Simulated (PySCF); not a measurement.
Gas-phase reaction: 2 BH₂Cl + 2 F₂ ⇌ BHCl₂ + 2 HF + BHF₂

Computed with PySCF and rigid-rotor harmonic-oscillator thermochemistry at 1 bar. † marks an energy on the PBE0/def2-TZVP geometry and frequencies; other levels use their own. MP2 and CCSD(T) freeze the core. All species are closed-shell singlets. BH₂Cl: computed as isolated molecules; such fragments, hydroxides, amides, oligomers or adducts are transient or little studied in the gas. MP2 isn't extrapolated to the basis-set limit; its ΔH°(298 K) is -1404.5 kJ in def2-SVP and -1432.1 kJ in def2-TZVPP. CCSD(T) isn't extrapolated to the basis-set limit; its ΔH°(298 K) is -1335.5 kJ in def2-SVP and -1361.8 kJ in def2-TZVPP. The harmonic model lacks anharmonicity and excited electronic states, which grow with temperature; levels with a mode under 35 cm⁻¹ are left out.

ΔH° and ΔS° at 298 K: CCSD(T)/def2-SVP† -1335 kJ, -13 J/K; HF/def2-TZVP† -1432 kJ, -13 J/K; MP2/def2-SVP† -1404 kJ, -13 J/K; PBE/def2-SVP -1263 kJ, -13 J/K.

Problem. With the heat capacities included, give log10 K (1 bar) at 600, 1000, 1400, 1600, 1800 K from CCSD(T)/def2-SVP†, HF/def2-TZVP†, MP2/def2-SVP†, PBE/def2-SVP.

Solution. 
```tsv
T (K)	CCSD(T)/def2-SVP†	HF/def2-TZVP†	MP2/def2-SVP†	PBE/def2-SVP
600	115.7	124.1	121.7	109.4
1000	69.2	74.3	72.8	65.4
1400	49.3	52.9	51.9	46.6
1600	43.1	46.2	45.4	40.7
1800	38.3	41.0	40.3	36.1
```
